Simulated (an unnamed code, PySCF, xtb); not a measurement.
Homolysis of single bonds, series allenyl-X. All species are isolated molecules in the gas phase. One relaxed conformer stands for each flexible species; it need not be the lowest. Strings in code marks are SMILES.

Quantity: homolytic bond dissociation enthalpy at 298 K (no spin–orbit term), in kJ/mol. The restricted reference of `C=C=CCl` is unstable towards unrestricted orbitals. Thermal and zero-point terms are GFN2-xTB rigid-rotor harmonic values (xtb).

Level 1: B3LYP/3-21G // B3LYP-D3(BJ)/def2-TZVP (PySCF)
Level 2: B3LYP/6-31G* // B3LYP-D3(BJ)/def2-TZVP (PySCF)
Level 3: PBE/6-31G* // B3LYP-D3(BJ)/def2-TZVP (PySCF)
Level 4: HF/def2-TZVPP // B3LYP-D3(BJ)/def2-TZVP (unnamed code)

```json
[
 {"species": "C–Se bond of `C=C=C[SeH]`, giving `[CH]=C=C` and `[SeH]`", "level 1": "240.1", "level 2": "221.6", "level 3": "252.9", "level 4": "91.2"},
 {"species": "C–Ge bond of `C=C=[CH][GeH3]`, giving `[CH]=C=C` and `[GeH3]`", "level 1": "317.8", "level 2": "268.6", "level 3": "284.5", "level 4": "173.2"},
 {"species": "B–C bond of `BC=C=C`, giving `[BH2]` and `[CH]=C=C`", "level 1": "424.0", "level 2": "424.2", "level 3": "441.2", "level 4": "297.0"},
 {"species": "C–O bond of `C=C=CO`, giving `[CH]=C=C` and `[OH]`", "level 1": "348.2", "level 2": "354.7", "level 3": "392.0", "level 4": "176.3"},
 {"species": "C–Cl bond of `C=C=CCl`, giving `[CH]=C=C` and `[Cl]`", "level 1": "239.7", "level 2": "287.6", "level 3": "322.3", "level 4": "146.6"},
 {"species": "C–C bond of `C=C=CCO`, giving `[CH2]O` and `[CH]=C=C`", "level 1": "308.5", "level 2": "311.8", "level 3": "331.5", "level 4": "194.8"},
 {"species": "C–O bond of `C=C=COC`, giving `C[O]` and `[CH]=C=C`", "level 1": "303.7", "level 2": "299.8", "level 3": "327.8", "level 4": "140.4"},
 {"species": "C–S bond of `C=C=CSC`, giving `C[S]` and `[CH]=C=C`", "level 1": "214.5", "level 2": "249.4", "level 3": "281.0", "level 4": "124.6"}
]
```
